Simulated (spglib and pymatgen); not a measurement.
**Sr4FeRuO8 structure problem**

```cif
data_Fe2O16Ru2Sr8
_chemical_formula_sum 'Sr8 Fe2 Ru2 O16'
_space_group_name_H-M_alt 'Cmmm'
_space_group_IT_number 65
_space_group_name_Hall '-C 2 2'
_cell_length_a 5.59802
_cell_length_b 12.67915
_cell_length_c 5.59753
_cell_angle_alpha 90.000
_cell_angle_beta 90.000
_cell_angle_gamma 90.000
loop_
_atom_site_label
_atom_site_type_symbol
_atom_site_symmetry_multiplicity
_atom_site_Wyckoff_symbol
_atom_site_fract_x
_atom_site_fract_y
_atom_site_fract_z
_atom_site_occupancy
Sr1 Sr 4 i 0.00000 0.35428 0.00000 1
Sr2 Sr 4 j 0.50000 0.35549 0.50000 1
Fe1 Fe 2 a 0.00000 0.00000 0.00000 1
Ru1 Ru 2 c 0.00000 0.50000 0.50000 1
O1 O 8 o 0.25240 0.00000 0.25340 1
O2 O 4 i 0.00000 0.16133 0.00000 1
O3 O 4 j 0.50000 0.16004 0.50000 1
```

Task: Which lines does a powder of this crystal give with Co Kα radiation (λ = 1.79026 Å)?

Result: Simulated powder pattern, Co Kα, λ = 1.79026 Å (kinematic, ideal powder, no thermal factors, no anomalous dispersion; the 30 strongest lines at most, above 1 %, up to 2θ = 90°):

```
2θ (°)  I/Imax (%)          hkl
------  ----------  -----------
16.23           14        (020)
18.40          1.5        (001)
20.13          2.3        (110)
24.64          1.8        (021)
32.81          2.6        (040)
36.10          100        (131)
37.30           69  (002)+(200)
49.57           13        (151)
50.12           16        (060)
50.51           14  (240)+(042)
53.78           37        (202)
56.56          1.8        (222)
64.11           18  (062)+(260)
64.45          1.8        (242)
65.84          2.4        (171)
66.49           36  (331)+(133)
68.78          3.4        (080)
76.15          7.0  (351)+(153)
76.58           17        (262)
79.52          5.6        (400)
79.53          5.6        (004)
80.94          4.6  (082)+(280)
84.82          2.8        (191)
89.99          2.5  (371)+(173)
```

The structure is the DFT-relaxed one (GGA, GGA+U or r2SCAN) of Materials Project entry mp-1218399. Analysis: spglib and pymatgen, 0.01 Å.
